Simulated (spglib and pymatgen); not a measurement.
# ZnP₂H₄O₄ in Pmma

Space group Pmma (No. 51); a = 6.558 Å, b = 5.477 Å, c = 7.507 Å, α = β = γ = 90.00°

| atom | site | symmetry | x | y | z |
|---|---|---|---|---|---|
| Zn | 2b | .2/m. | 0.0000 | 0.5000 | 0.0000 |
| H | 4i | .m. | 0.0772 | 0.0000 | 0.2541 |
| H | 4k | m.. | 0.2500 | 0.2983 | 0.5094 |
| P | 2e | mm2 | 0.2500 | 0.0000 | 0.1417 |
| P | 2f | mm2 | 0.2500 | 0.5000 | 0.6278 |
| O | 4k | m.. | 0.2500 | 0.2377 | 0.0335 |
| O | 4j | .m. | 0.0504 | 0.5000 | 0.7328 |

**Question.** Expand the sites to the full conventional cell.

**Answer.** 22 atoms, in fractional coordinates:

```
atom       x       y       z
----  ------  ------  ------
Zn    0.0000  0.5000  0.0000
Zn    0.5000  0.5000  0.0000
H     0.0772  0.0000  0.2541
H     0.4228  0.0000  0.2541
H     0.5772  0.0000  0.7459
H     0.9228  0.0000  0.7459
H     0.2500  0.2983  0.5094
H     0.2500  0.7017  0.5094
H     0.7500  0.2983  0.4906
H     0.7500  0.7017  0.4906
P     0.2500  0.0000  0.1417
P     0.7500  0.0000  0.8583
P     0.2500  0.5000  0.6278
P     0.7500  0.5000  0.3722
O     0.2500  0.2377  0.0335
O     0.2500  0.7623  0.0335
O     0.7500  0.2377  0.9665
O     0.7500  0.7623  0.9665
O     0.0504  0.5000  0.7328
O     0.4496  0.5000  0.7328
O     0.5504  0.5000  0.2672
O     0.9496  0.5000  0.2672
```

Structure: Materials Project mp-697451, relaxed with DFT. Analysis: spglib and pymatgen, 0.01 Å.
